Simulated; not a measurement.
# (ZnTe)2(CuI)2 [001] superlattice, started as zinc blende: phonons and vibrational spectra

Wanted: phonon frequencies of (ZnTe)2(CuI)2 [001] superlattice, started as zinc blende and what follows from them.

Calculated with an electronic-structure code; DFT PBEsol, scalar-relativistic, plane waves, PAW.

Report form: the programs' logs are mostly left out.

The structure was built from a prototype and need not be the compound's stable phase.

In doubt: the program warns that the response may not be converged on this k-mesh (step 6), which bears on the force constants and all frequencies.

### Step 1. Starting point

Symmetry: Pmm2, No. 25, orthorhombic system. Conventional cell: a = 4.296 Å, b = 4.296 Å, c = 12.150 Å, α = 90.00°, β = 90.00°, γ = 90.00°. Nearest to Cu lie 2 I at 2.63 Å and 2 Te at 2.63 Å. Nearest to Cu lie 4 I at 2.63 Å. Nearest to I lie 4 Cu at 2.63 Å. Nearest to I lie 2 Cu at 2.63 Å and 2 Zn at 2.63 Å. Nearest to Te lie 4 Zn at 2.63 Å. Nearest to Te lie 2 Cu at 2.63 Å and 2 Zn at 2.63 Å. Farther neighbours and most contacts between anions are not listed.

Structure file:

```cif
data_structure
_symmetry_space_group_name_H-M 'Pmm2'
_symmetry_Int_Tables_number 25
_cell_length_a 4.2957
_cell_length_b 4.2957
_cell_length_c 12.1500
_cell_angle_alpha 90.000
_cell_angle_beta 90.000
_cell_angle_gamma 90.000
_cell_volume 224.20
loop_
_atom_site_label
_atom_site_type_symbol
_atom_site_symmetry_multiplicity
_atom_site_Wyckoff_symbol
_atom_site_fract_x
_atom_site_fract_y
_atom_site_fract_z
_atom_site_occupancy
Cu1 Cu 1 a 0.00000 0.00000 0.50000 1
Cu2 Cu 1 d 0.50000 0.50000 0.75000 1
I1 I 1 c 0.50000 0.00000 0.62500 1
I2 I 1 b 0.00000 0.50000 0.87500 1
Te1 Te 1 c 0.50000 0.00000 0.12500 1
Te2 Te 1 b 0.00000 0.50000 0.37500 1
Zn1 Zn 1 a 0.00000 0.00000 0.00000 1
Zn2 Zn 1 d 0.50000 0.50000 0.25000 1
```

### Step 2. Coarse relaxation

The start is far from rest, so a relaxation with loose tolerances brings it close first.

Input file input.yaml:

```yaml
crystal:
  lattice:
    - [3.0375, 3.0375, 0.0]
    - [-3.0375, 3.0375, 0.0]
    - [0.0, 0.0, 12.15]
  atoms:
    - { symbol: Cu, position: [0.0, 0.0, 0.5] }
    - { symbol: Cu, position: [0.5, 0.5, 0.75] }
    - { symbol: I, position: [0.5, 0.0, 0.625] }
    - { symbol: I, position: [0.0, 0.5, 0.875] }
    - { symbol: Te, position: [0.5, 0.0, 0.125] }
    - { symbol: Te, position: [0.0, 0.5, 0.375] }
    - { symbol: Zn, position: [0.0, 0.0, 0.0] }
    - { symbol: Zn, position: [0.5, 0.5, 0.25] }
kpoints:
  mp_grid: { grid: [6, 6, 2] }
hamiltonian:
  xc: pbesol
scf:
  occupations: { method: gaussian, width: 0.1 }
output:
  forces: true
  stress: true
  eigenvalues: true
relax:
  adjacent_minimum: "off"
  f_tol: 0.05
  max_steps: 80
  cell: { stress_tol: 0.5 }
```

Started as:

```sh
$ dft run input.yaml --threads 4 --pin off --max-ram 14336MiB --backend cpu --events-out ev --progress --plain --runs-dir out
```

Elapsed: 88 s, on 4 threads of Arm Neoverse V1, shared host; peak memory 0.94 GiB; 5.7 min of CPU time.

Relaxation path:

```csv
step,energy less that of the first step (eV),largest force component (eV/Å),pressure (GPa),volume (Å³)
1,0.0000,0.9696,-1.32,224.20
2,-0.2300,0.1949,0.63,216.34
3,-0.2437,0.0920,-0.03,218.91
4,-0.2449,0.0314,-0.02,218.99
5*,-0.2435,0.0313,-0.02,218.99
```

Relaxation steps marked * repeat the geometry before them on a plane-wave basis chosen anew for their cell, so energy and pressure can jump there.

Forces are held to the 4 operations that the run works with; a distortion that breaks them can't arise in this run.

```csv
"conventional cell, symmetrised",before,after,change
a (Å),4.296,4.270,-0.6 %
b (Å),4.296,4.311,+0.4 %
c (Å),12.150,11.895,-2.1 %
volume (Å³/atom),28.03,27.37,-2.3 %
```

The atoms that moved most (Å, as changes of fractional coordinates times the final cell):

```csv
atom,dx,dy,dz,length
Cu2,0.000,0.000,-0.151,0.151
Zn8,0.000,0.000,0.149,0.149
I4,0.000,0.000,-0.118,0.118
Cu1,0.000,0.000,-0.111,0.111
Zn7,0.000,0.000,0.109,0.109
Te6,0.000,0.000,0.107,0.107
Te5,0.000,0.000,0.036,0.036
I3,0.000,0.000,-0.021,0.021
```

Numbers from this step:

* pressure: -0.02469 GPa
* volume per atom: 27.37 Å³
* gap on the k-mesh: 0.4167 eV
* direct gap on mesh: 0.4167 eV

In this step the volume went from 28.03 to 27.37 Å³/atom.

### Step 3. Relaxation

The cell and atoms are relaxed, since residual forces and stress would shift the frequencies.

Input file input.yaml:

```yaml
crystal:
  lattice:
    - [3.019699171, 3.019699171, 0.0]
    - [-3.0483878878, 3.0483878878, 0.0]
    - [0.0, 0.0, 11.8948831677]
  atoms:
    - { symbol: Cu, position: [0.0, 0.0, 0.4907009962] }
    - { symbol: Cu, position: [0.5, 0.5, 0.737342263] }
    - { symbol: I, position: [0.5, 0.0, 0.6232521978] }
    - { symbol: I, position: [0.0, 0.5, 0.8650458839] }
    - { symbol: Te, position: [0.5, 0.0, 0.1279882034] }
    - { symbol: Te, position: [0.0, 0.5, 0.3839889748] }
    - { symbol: Zn, position: [0.0, 0.0, 0.0091316644] }
    - { symbol: Zn, position: [0.5, 0.5, 0.2625498164] }
kpoints:
  mp_grid: { grid: [8, 8, 4] }
hamiltonian:
  xc: pbesol
scf:
  occupations: { method: gaussian, width: 0.02 }
output:
  forces: true
  stress: true
  eigenvalues: true
relax:
  adjacent_minimum: "off"
  f_tol: 0.005
  max_steps: 80
  cell: { stress_tol: 0.05 }
```

The job ended after 2.8 min (4 threads; peak memory 1.3 GiB; 11 min of CPU time).

The steps of the relaxation:

```csv
step,energy less that of the first step (eV),largest force component (eV/Å),pressure (GPa),volume (Å³)
1,0.0000,0.0290,-0.03,218.99
2,-0.0004,0.0223,0.01,218.83
3,-0.0004,0.0026,0.00,218.89
4*,-0.0004,0.0026,0.00,218.89
```

Relaxation steps marked * repeat the geometry before them on a plane-wave basis chosen anew for their cell, so energy and pressure can jump there.

Forces are held to the 4 operations that the run works with; a distortion that breaks them can't arise in this run.

```csv
"conventional cell, symmetrised",before,after,change
a (Å),4.270,4.273,+0.1 %
b (Å),4.311,4.302,-0.2 %
c (Å),11.895,11.907,+0.1 %
volume (Å³/atom),27.37,27.36,-0.0 %
```

Numbers from this step:

```yaml
pressure: 0.003039 GPa
volume_per_atom: 27.36 Å³
```

In this step the volume went from 27.37 to 27.36 Å³/atom.

### Step 4. Tight relaxation

Phonons need a cell at rest on their own settings, so the relaxation is repeated with tight tolerances on forces and stress, using the mesh and the filling of the phonon run that follows.

Input file input.yaml:

```yaml
crystal:
  lattice:
    - [3.0212684769, 3.0212684769, 0.0]
    - [-3.0423053179, 3.0423053179, 0.0]
    - [0.0, 0.0, 11.9069852619]
  atoms:
    - { symbol: Cu, position: [0.0, 0.0, 0.4904347764] }
    - { symbol: Cu, position: [0.5, 0.5, 0.7378949137] }
    - { symbol: I, position: [0.5, 0.0, 0.6232332878] }
    - { symbol: I, position: [0.0, 0.5, 0.8653854584] }
    - { symbol: Te, position: [0.5, 0.0, 0.127582367] }
    - { symbol: Te, position: [0.0, 0.5, 0.383477821] }
    - { symbol: Zn, position: [0.0, 0.0, 0.009287286] }
    - { symbol: Zn, position: [0.5, 0.5, 0.2627040896] }
kpoints:
  mp_grid: { grid: [8, 8, 4] }
hamiltonian:
  xc: pbesol
scf:
  occupations: { method: fixed }
output:
  forces: true
  stress: true
  eigenvalues: true
relax:
  adjacent_minimum: "off"
  f_tol: 0.001
  max_steps: 60
  cell: { stress_tol: 0.01 }
```

Wall time 2.8 min (4 threads); peak memory 1.3 GiB; 11 min of CPU time.

Little changed from the start: no atom moved by 0.005 Å and no cell edge by 0.1 %.

This step gave:

- pressure: -4.60e-4 GPa
- gap on the k-mesh: 0.4158 eV
- direct gap on mesh: 0.4158 eV

The largest force component left is 0.46 meV/Å and the pressure is 0.000 GPa, within the tolerances set. The cell now holds 27.36 Å³/atom.

### Step 5. Modes at Γ

The zone centre is the only wavevector solved here; it holds the modes that light can see, as far as symmetry allows. The response to a homogeneous field gives the Born charges and the dielectric tensor, and its change with displacement the Raman tensors.

Input file input.yaml:

```yaml
crystal:
  lattice:
    - [3.0206794135, 3.0206794135, 0.0]
    - [-3.0419632082, 3.0419632082, 0.0]
    - [0.0, 0.0, 11.9117101609]
  atoms:
    - { symbol: Cu, position: [0.0, 0.0, 0.4904093042] }
    - { symbol: Cu, position: [0.5, 0.5, 0.7379564027] }
    - { symbol: I, position: [0.5, 0.0, 0.6232421917] }
    - { symbol: I, position: [0.0, 0.5, 0.8653846499] }
    - { symbol: Te, position: [0.5, 0.0, 0.1275744077] }
    - { symbol: Te, position: [0.0, 0.5, 0.3834610981] }
    - { symbol: Zn, position: [0.0, 0.0, 0.009292266] }
    - { symbol: Zn, position: [0.5, 0.5, 0.2626796796] }
kpoints:
  mp_grid: { grid: [8, 8, 4] }
hamiltonian:
  xc: pbesol
scf:
  occupations: { method: fixed }
output:
  eigenvalues: true
phonons:
  method: dfpt
  dielectric: true
  rigid_motions: translations
  raman: true
```

Elapsed: 33 min, on 4 threads; peak memory 9.7 GiB.

The run ended with an error after its SCF cycle had converged; no result of it is taken.

The program's message: “memory limit exceeded: the `dfpt response` phase needs 17.87 GiB against the run's memory maximum of 14.00 GiB; largest carriers: field second order 6.92 GiB, field directions in a basis 4.25 GiB, scf …”

### Step 6. Linear response at the zone centre

The zone centre is the only wavevector solved here; it holds the modes that light can see, as far as symmetry allows. The response to a homogeneous field gives the Born charges and the dielectric tensor.

input.yaml, as its differences from that of step 5:

```diff
@@ -26,2 +26 @@
   rigid_motions: translations
-  raman: true
```

It took 33 min on 4 threads; peak memory 9.6 GiB.

Numbers from this step:

- sum-rule residual before enforcement: 2.55e-4 eV/Å²
- miss of the charge sum rule: 0.01184 e
- estimated error of the dielectric tensor: 0.3184
- estimated error of the Born charges: 0.1095 e
- point group: mm2
- highest optical mode at the zone centre (no LO-TO term): 215.2 cm⁻¹
- lowest optical zone-centre mode: 40.09 cm⁻¹
- mean high-frequency dielectric constant: 8.946
- largest Born charge (third of the trace): 2.015 e
- mean static dielectric constant: 11.18
- top of the zone-centre spectrum with the field: 220.0 cm⁻¹

Before it was imposed, the acoustic sum rule was missed by 2.5e-4 eV/Å² and the charge sum rule by 0.012 e. Small misses are needed for a sound result but don't prove that mesh and cutoff are converged. The lowest optical mode is real, 40.1 cm⁻¹.

The log warns of the k mesh: “the force constants stand on the 8×8×4 k-mesh, whose period is 9.18 times the interband length at k = (0.0000, 0.0000, 0.0000), direct gap 0.416 eV, under 14: take them and everything formed from them as unconverged”.

### Step 7. Another isotope, element Cu, natural mass 63.546 amu

An isotope changes the mass and not the force constants, so no new electronic calculation is needed; the shifts show which modes move this element.

The same force constants with the mass of Cu changed from 63.546 to 64.928 u (phonopy, no LO-TO term). Both lists are sorted by frequency; levels can cross, so a row need not hold one and the same mode. Modes under 3 cm⁻¹ are left out. Isotope shifts, by row:

```csv
q,rank,natural mass (cm⁻¹),changed mass (cm⁻¹)
0 0 0,4,40.09,40.07
0 0 0,5,40.47,40.29
0 0 0,6,43.08,42.99
0 0 0,7,43.86,43.75
0 0 0,8,47.76,47.58
0 0 0,9,52.83,52.74
0 0 0,10,80.21,79.98
0 0 0,11,82.97,82.79
0 0 0,12,107.6,106.9
0 0 0,13,108.4,108.4
0 0 0,14,122.5,121.9
0 0 0,15,126.1,125.8
0 0 0,16,140,139.1
0 0 0,17,144.8,143.9
0 0 0,18,147.7,147.7
0 0 0,19,171.7,170.6
0 0 0,20,185.5,185.5
0 0 0,21,190.2,190.2
0 0 0,22,205.6,205.6
0 0 0,23,210.4,209
0 0 0,24,215.2,215.2
```

A mode of this element alone would shift by -1.07 %. The highest zone-centre frequency without the field goes from 215.2 to 215.2 cm⁻¹ (+0.0 %). The product of the frequency ratios over all optical modes at Γ is 0.942; the product rule, (m/m′)^(3k/2) (M′/M)^(3/2) with k = 2 such atoms and M the mass of the cell, gives 0.943.

### Step 8. Isotope substitution, element Te, natural mass 127.6 amu

The same for Te, from 127.60 to 129.91 u.

A mode of this element alone would shift by -0.89 %. The highest zone-centre frequency without the field goes from 215.2 to 214.5 cm⁻¹ (-0.3 %). The product of the frequency ratios over all optical modes at Γ is 0.956; the product rule, (m/m′)^(3k/2) (M′/M)^(3/2) with k = 2 such atoms and M the mass of the cell, gives 0.956.

### Step 9. Isotope substitution, element Zn, natural mass 65.38 amu

The same for Zn, from 65.38 to 67.92 u.

The same force constants with the mass of Zn changed from 65.380 to 67.925 u (phonopy, no LO-TO term). Both lists are sorted by frequency; levels can cross, so a row need not hold one and the same mode. Modes under 3 cm⁻¹ are left out. Isotope shifts, by row:

```csv
q,rank,natural mass (cm⁻¹),changed mass (cm⁻¹)
0 0 0,4,40.09,39.77
0 0 0,5,40.47,40.42
0 0 0,6,43.08,42.85
0 0 0,7,43.86,43.68
0 0 0,8,47.76,47.68
0 0 0,9,52.83,52.52
0 0 0,10,80.21,80.03
0 0 0,11,82.97,82.72
0 0 0,12,107.6,107.4
0 0 0,13,108.4,107.5
0 0 0,14,122.5,122.5
0 0 0,15,126.1,126.1
0 0 0,16,140,139.9
0 0 0,17,144.8,144.4
0 0 0,18,147.7,146.1
0 0 0,19,171.7,171.7
0 0 0,20,185.5,183.2
0 0 0,21,190.2,187.7
0 0 0,22,205.6,203.2
0 0 0,23,210.4,210.4
0 0 0,24,215.2,212.7
```

A mode of this element alone would shift by -1.89 %. The highest zone-centre frequency without the field goes from 215.2 to 212.7 cm⁻¹ (-1.2 %). The product of the frequency ratios over all optical modes at Γ is 0.901; the product rule, (m/m′)^(3k/2) (M′/M)^(3/2) with k = 2 such atoms and M the mass of the cell, gives 0.901.

### Step 10. Results

| Property | Result |
| --- | --- |
| space group after relaxation (within 0.01 Å) | Pmm2 |
| volume per atom | 27.4 Å³ |
| gap on the k-mesh | 0.416 eV |
| highest optical mode at the zone centre (no LO-TO term) | 215 cm⁻¹ |
| top of the zone-centre spectrum with the field | 220 cm⁻¹ |
| lowest optical zone-centre mode | 40.1 cm⁻¹ |
| mean high-frequency dielectric constant | 8.95 |
| mean static dielectric constant | 11.2 |
| largest Born charge (third of the trace) | 2.02 e |
| imaginary modes at Γ (the only wavevector solved) | none |

In words: The structure is stable against zone-centre distortions, since no mode there is imaginary; other wavevectors were not solved, so zone-boundary instabilities are untested. Without the field, the optical modes at Γ span 40 to 215 cm⁻¹. No dispersion was computed. With the macroscopic field of the longitudinal modes the top of the zone-centre spectrum lies at 220 cm⁻¹, against 215 cm⁻¹ without it. Lattice motion raises the mean dielectric constant from 8.946 to 11.18. The strongest infrared line is at 215 cm⁻¹. With the field response the log warns that the k mesh is coarse for the force constants too, so the frequencies may not be converged. In at least one run the field response is not settled by the k meshes in reach, so its dielectric tensor, Born charges and longitudinal modes are rough. Spin-orbit coupling is left out, which can matter for the heavy elements here. The starting cell was built on a prototype and not taken from a measurement, so the phase need not exist. These are harmonic frequencies at zero temperature: anharmonic shifts, linewidths and thermal expansion are left out.

[Logs are printed without paths, hosts, clocks, repeated set-up lines and the standing remarks that a program may print on its own settings, such as how far it seeks lower states.]

[Hosts, paths, dates, database ids (printed as entryN), source tags and the programs' standing remarks are cut or masked in the printed files.]
